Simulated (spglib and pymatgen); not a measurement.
# La3Al11 structure problem

Space group Immm (No. 71); a = 4.421 Å, b = 10.101 Å, c = 13.128 Å, α = β = γ = 90.00°

```json
[
 {"atom": "La", "site": "2d", "symmetry": "mmm", "x": "0.0000", "y": "0.5000", "z": "0.0000"},
 {"atom": "La", "site": "4j", "symmetry": "mm2", "x": "0.5000", "y": "0.0000", "z": "0.1833"},
 {"atom": "Al", "site": "2a", "symmetry": "mmm", "x": "0.0000", "y": "0.0000", "z": "0.0000"},
 {"atom": "Al", "site": "4h", "symmetry": "m2m", "x": "0.5000", "y": "0.2162", "z": "0.0000"},
 {"atom": "Al", "site": "8l", "symmetry": "m..", "x": "0.0000", "y": "0.1328", "z": "0.3344"},
 {"atom": "Al", "site": "8l", "symmetry": "m..", "x": "0.0000", "y": "0.2260", "z": "0.1366"}
]
```

**Question.** List the strongest reflections for Ag Kα radiation (λ = 0.560885 Å).

**Answer.** Simulated powder pattern, Ag Kα, λ = 0.560885 Å (kinematic, ideal powder, no thermal factors, no anomalous dispersion; the 30 strongest lines at most, above 1 %, up to 2θ = 30°):

```json
[
 {"2θ (°)": "6.37", "d (Å)": "5.051", "I/Imax (%)": "26", "hkl": "(020)"},
 {"2θ (°)": "7.94", "d (Å)": "4.050", "I/Imax (%)": "41", "hkl": "(110)"},
 {"2θ (°)": "8.01", "d (Å)": "4.015", "I/Imax (%)": "39", "hkl": "(013)"},
 {"2θ (°)": "10.35", "d (Å)": "3.110", "I/Imax (%)": "36", "hkl": "(103)"},
 {"2θ (°)": "11.70", "d (Å)": "2.752", "I/Imax (%)": "6.7", "hkl": "(024)"},
 {"2θ (°)": "12.02", "d (Å)": "2.679", "I/Imax (%)": "40", "hkl": "(130)"},
 {"2θ (°)": "12.06", "d (Å)": "2.669", "I/Imax (%)": "34", "hkl": "(033)"},
 {"2θ (°)": "12.16", "d (Å)": "2.648", "I/Imax (%)": "100", "hkl": "(123)"},
 {"2θ (°)": "12.63", "d (Å)": "2.550", "I/Imax (%)": "6.4", "hkl": "(114)"},
 {"2θ (°)": "12.75", "d (Å)": "2.525", "I/Imax (%)": "15", "hkl": "(040)"},
 {"2θ (°)": "12.99", "d (Å)": "2.480", "I/Imax (%)": "6.8", "hkl": "(132)"},
 {"2θ (°)": "14.58", "d (Å)": "2.210", "I/Imax (%)": "26", "hkl": "(200)"},
 {"2θ (°)": "14.73", "d (Å)": "2.188", "I/Imax (%)": "18", "hkl": "(006)"},
 {"2θ (°)": "15.92", "d (Å)": "2.025", "I/Imax (%)": "5.9", "hkl": "(220)"},
 {"2θ (°)": "16.06", "d (Å)": "2.008", "I/Imax (%)": "6.1", "hkl": "(026)"},
 {"2θ (°)": "16.45", "d (Å)": "1.960", "I/Imax (%)": "6.0", "hkl": "(143)"},
 {"2θ (°)": "16.65", "d (Å)": "1.936", "I/Imax (%)": "12", "hkl": "(213)"},
 {"2θ (°)": "16.75", "d (Å)": "1.925", "I/Imax (%)": "9.5", "hkl": "(116)"},
 {"2θ (°)": "17.56", "d (Å)": "1.838", "I/Imax (%)": "10", "hkl": "(150)"},
 {"2θ (°)": "17.59", "d (Å)": "1.834", "I/Imax (%)": "12", "hkl": "(053)"},
 {"2θ (°)": "18.96", "d (Å)": "1.702", "I/Imax (%)": "20", "hkl": "(233)"},
 {"2θ (°)": "19.05", "d (Å)": "1.695", "I/Imax (%)": "16", "hkl": "(136)"},
 {"2θ (°)": "19.41", "d (Å)": "1.663", "I/Imax (%)": "9.5", "hkl": "(240)"},
 {"2θ (°)": "20.78", "d (Å)": "1.555", "I/Imax (%)": "13", "hkl": "(206)"},
 {"2θ (°)": "21.84", "d (Å)": "1.481", "I/Imax (%)": "18", "hkl": "(163)"},
 {"2θ (°)": "22.70", "d (Å)": "1.425", "I/Imax (%)": "6.2", "hkl": "(147)"},
 {"2θ (°)": "22.92", "d (Å)": "1.412", "I/Imax (%)": "11", "hkl": "(253)"},
 {"2θ (°)": "22.99", "d (Å)": "1.407", "I/Imax (%)": "9.0", "hkl": "(156)"},
 {"2θ (°)": "24.05", "d (Å)": "1.346", "I/Imax (%)": "15", "hkl": "(323)"},
 {"2θ (°)": "27.74", "d (Å)": "1.170", "I/Imax (%)": "7.7", "hkl": "(183)"}
]
```

Coordinates from mp-16505 of the Materials Project (computed, not measured). (spglib and pymatgen; tolerance 0.01 Å.)
